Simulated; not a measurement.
A user runs the unnamed code on Si2Ru (Fm-3m, 3 atoms in the cell) and asks whether the run is sound. The aim is a self-consistent single point with DFT, PBE, plane waves, default PAW files.

Cell that was meant: a = 4.1139 Å, b = 4.1139 Å, c = 4.1139 Å, α = 60.00°, β = 60.00°, γ = 60.00°.

Part of the input:

```yaml
# Si2Ru
crystal:
  lattice:
    - [0.00000000, 1.53936200, 1.53936200]
    - [1.53936200, 0.00000000, 1.53936200]
    - [1.53936200, 1.53936200, 0.00000000]
  atoms:
    - { symbol: Ru, position: [0.00000000, 0.00000000, 0.00000000] }
    - { symbol: Si, position: [0.25000000, 0.25000000, 0.25000000] }
```

Output, abridged:

```
WARN basis.ecutwfc = 420 eV, the default
WARN dft: RAYON_NUM_THREADS=1 ignored (pool sized by the plan → 1); use --threads N
   [... lines left out ...]
Symmetry: 48 space group operations
Space group: Fm-3m (ITA 225), of the structure as read, at distance tolerance 1.9e-5 Å
k-points: 47 of 1000
Initial density: superposition of atomic densities (neutral atoms: chi_scale 0, normalization atom), corrected by the library's trained network
Initial wavefunctions: pseudopotential atomic-orbital guess
Eigensolver: davidson
Functional: x = pbe(κ = 0.804, μ = 0.2195149727645171), c = pbe(β = 0.06672455060314922)
SCF iter   1: F=—  HF=-7022.350383 eV  |F-HF|=—  |Δ(HF+E_count)|=         —  Δρ=2.62e0  dr2=2.91e2  ethr=1.77e-3  ⟨swp⟩=32.6  Hψ=14845  notcnv=0
all-band conjugate gradients solve this SCF's bands
preconditioner: auto → LDOS
SCF iter   2: F=—  HF=-6882.482124 eV  |F-HF|=—  |Δ(HF+E_count)|=    1.40e2  S|Δr|=    0.00e0  Δρ=5.60e-1  dr2=1.36e1  ethr=1.77e-3  ⟨swp⟩=14.9  Hψ=6518  notcnv=0  defer=32
   [... lines left out ...]
SCF iter   6: F=—  HF=-6876.407779 eV  |F-HF|=—  |Δ(HF+E_count)|=   5.14e-4  S|Δr|=    0.00e0  Δρ=6.58e-4  dr2=1.80e-5  ethr=2.73e-7  ⟨swp⟩=8.4  Hψ=3386  notcnv=0  defer=5
SCF iter   7: F=—  HF=-6876.407776 eV  |F-HF|=—  |Δ(HF+E_count)|=   3.25e-6  S|Δr|=    0.00e0  Δρ=7.16e-5  dr2=2.03e-7  ethr=7.50e-8  ⟨swp⟩=4.5  Hψ=1921  notcnv=0  defer=5
SCF iter   8: F=-6876.407777 eV  HF=-6876.407777 eV  |F-HF|=2.00e-9  |Δ(HF+E_count)|=   6.86e-7  S|Δr|=    0.00e0  Δρ=1.03e-5  dr2=2.20e-9  ethr=4.17e-10  ⟨swp⟩=37.8  Hψ=14966  notcnv=0
SCF 1 converged in 8 iterations: F = -6876.407777 eV  dr2 = 2.20e-9
Stability not checked (fill_not_monotonic)
Free energy (F): -6876.407777 eV
Internal energy: -6876.406860 eV  (E = F + TS)
E sigma→0 (E₀):  -6876.407471 eV
Entropy (-TS):   -0.000917 eV (-0.306 meV/atom)
Fermi energy:    86.536232 eV
--- Forces (eV/Å), atoms counted from 1 ---
  atom   1  Ru    -0.00000000     0.00000000     0.00000000
   [... zero for the other atoms too ...]
--- Stress (GPa, compression-positive) ---
     9836.969302      -0.000000       0.000000
        0.000000    9836.969302       0.000000
        0.000000       0.000000    9836.969302
  P = ⅓ Tr σ = 9836.9693 GPa (98369.693 kbar)
  The stress holds the Pulay correction. Without it, at fixed plane waves, as pw.x and ABINIT print it: P = 9822.2121 GPa
```

Problem. Is this run sound? If not, what is wrong?

Solution. The run is not sound. The fault is this: lattice multiplied by the bohr radius once too often. 1 bohr is 0.529 Å, so a mix-up scales every length by 1.89 or 0.529 and the volume by 6.75 or 0.148. To fix it, give the lengths in the unit that the key or card expects. The run converged in 8 iterations without an error; against the sound input the free energy rises by 91.5 eV/atom and the pressure goes from -9.90 to 9837 GPa.

The sound input it was made from differs as follows (other fixes are possible):
```diff
-    - [0.00000000, 1.53936200, 1.53936200]
-    - [1.53936200, 0.00000000, 1.53936200]
-    - [1.53936200, 1.53936200, 0.00000000]
+    - [0.00000000, 2.90897200, 2.90897200]
+    - [2.90897200, 0.00000000, 2.90897200]
+    - [2.90897200, 2.90897200, 0.00000000]
```

With that input, the run converged in 6 iterations: free energy E − TS (on the zero of these files) -7150.8977 eV; Fermi level (on the code's own zero) 11.80 eV; pressure -9.90 GPa (DFT, PBE, plane waves, default PAW files).

On the sound input: the starting cell was generated: these elements placed on a structure prototype, without a prior relaxation; it need not be a known phase or ordering of this composition. Its lattice was rescaled by a random factor within 2.5 % of one. Spin polarisation is off. With a pressure of about -10 GPa the cell is away from its equilibrium volume at this level. The unnamed code's pressure includes its estimate of the finite-basis (Pulay) stress.

Keys are those of the unnamed code.
